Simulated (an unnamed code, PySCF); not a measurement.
This singlet lies 1.86 eV below the relaxed triplet at the level frozen-core CCSD(T)/aug-cc-pVTZ // PBE0-D3(BJ)/def2-TZVPD (unnamed code).

Cartesian coordinates (Å):
SMILES: [OH][Al-][F]
```xyz
4

O     -1.0434     0.3330    -0.0348
Al     0.6418     0.9043    -0.0354
F      1.4940    -0.6097     0.0567
H     -1.0924    -0.6275     0.0136
```
Charge -1, spin multiplicity 1.

Estimate the HOMO and total energy that PBE0-D3(BJ)/def2-TZVPD (PySCF 2.14.0) returns for this input.


- HOMO: -0.11 eV
- total energy: -418.0473 Ha
